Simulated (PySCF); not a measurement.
Gas-phase reaction: P₂ + O₂ + 2 OH ⇌ 2 HPO₂

Energies from PySCF, thermal terms from the rigid-rotor harmonic-oscillator model, ideal gas at 1 bar. † marks an energy on the PBE0/def2-TZVP geometry and frequencies; other levels use their own. CCSD(T) freezes the core. 6-31G* has spherical d functions here. Open shells (unrestricted): O₂ (multiplicity 3), OH (multiplicity 2, electronic degeneracy 4); the rest are closed-shell singlets. Spin-orbit splitting is ignored; it lowers the true energy and changes the entropy of OH. B3LYP is the form with VWN-RPA correlation. HPO₂: computed as isolated molecules; such fragments, hydroxides, amides, oligomers or adducts are transient or little studied in the gas. CCSD(T) isn't extrapolated to the basis-set limit; its ΔH°(298 K) is -934.5 kJ in def2-SVP and -1099.3 kJ in def2-TZVPP. The harmonic model lacks anharmonicity and excited electronic states, which grow with temperature; levels with a mode under 35 cm⁻¹ are left out. Internal rotation in HPO₂ is treated as a harmonic vibration of one conformer, which makes the entropy rough.

ΔH° and ΔS° at 298 K: B3LYP/6-31G* -1004 kJ, -267 J/K; BLYP/def2-TZVP† -1092 kJ, -268 J/K; CCSD(T)/def2-SVP† -935 kJ, -268 J/K.

### Question
With the heat capacities included, give log10 K (1 bar) at 500, 1000, 1400, 1800, 2500 K from B3LYP/6-31G*, BLYP/def2-TZVP†, CCSD(T)/def2-SVP†.

### Answer
```csv
T (K),B3LYP/6-31G*,BLYP/def2-TZVP†,CCSD(T)/def2-SVP†
500,90.8,100.0,83.6
1000,38.3,42.9,34.7
1400,23.4,26.6,20.8
1800,15.1,17.6,13.1
2500,7.1,8.9,5.6
```
